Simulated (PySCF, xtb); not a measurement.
F3Si, SMILES F[Si](F)F (connectivity only; charge and spin as stated), charge +1, multiplicity 1.

GFN2-xTB in xtb at its own geometry gives an orbital gap of 7.30 eV.

Geometry: TPSSh-D3(BJ)/def2-TZVP. The spin state was assumed, not searched. The isomer is the one that the SMILES or the coordinates give; other isomers of the formula were not compared.

Question: What does CAM-B3LYP/def2-TZVPD run with PySCF give? (An estimate is asked for; the answer gives what the named calculation found.)

Answer: gap 13.23 eV (levels -22.00 and -8.78 eV).
